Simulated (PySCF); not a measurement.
Ga(H)(Me)(vinyl) (C₃H₇Ga), SMILES [CH3][GaH][CH]=C.

Coordinates come from a PBE-D3(BJ)/def2-SVP optimisation. The structure was generated by enumeration; whether it is a known compound was not checked. Other conformers were not sampled.

Method: PBE-D3(BJ)/def2-SVP (PySCF).

Frequencies are harmonic and unscaled.

Computed vibrational spectrum:
| mode | ν (cm⁻¹) | IR (km/mol) | moving atoms (share of kinetic energy) |
|---|---|---|---|
| 1 | 40 | 0.2 | H 89 % |
| 2 | 76 | 0.0 | C 57 %, H 38 % |
| 3 | 108 | 0.6 | C 48 %, H 29 %, Ga 22 % |
| 4 | 264 | 2.2 | C 63 %, H 27 %, Ga 10 % |
| 5 | 407 | 8.9 | H 97 % |
| 6 | 441 | 27.1 | H 76 %, C 21 % |
| 7 | 510 | 43.1 | C 49 %, H 43 %, Ga 8 % |
| 8 | 558 | 101.0 | C 49 %, H 28 %, Ga 23 % |
| 9 | 610 | 20.4 | H 61 %, C 34 % |
| 10 | 667 | 56.7 | H 77 %, C 19 % |
| 11 | 746 | 79.4 | H 81 %, C 18 % |
| 12 | 959 | 26.8 | H 72 %, C 28 % |
| 13 | 963 | 10.3 | H 87 %, C 13 % |
| 14 | 1018 | 11.1 | H 93 % |
| 15 | 1166 | 8.2 | H 81 %, C 19 % |
| 16 | 1220 | 2.9 | H 72 %, C 28 % |
| 17 | 1367 | 15.3 | H 82 %, C 18 % |
| 18 | 1376 | 1.6 | H 96 % |
| 19 | 1379 | 2.3 | H 95 % |
| 20 | 1596 | 23.1 | C 84 %, H 16 % |
| 21 | 1871 | 190.2 | H 99 % |
| 22 | 2970 | 3.3 | H 97 % |
| 23 | 3025 | 27.9 | H 95 % |
| 24 | 3055 | 12.2 | H 92 %, C 8 % |
| 25 | 3060 | 4.4 | H 91 %, C 9 % |
| 26 | 3087 | 6.8 | H 91 %, C 9 % |
| 27 | 3115 | 13.9 | H 89 %, C 11 % |
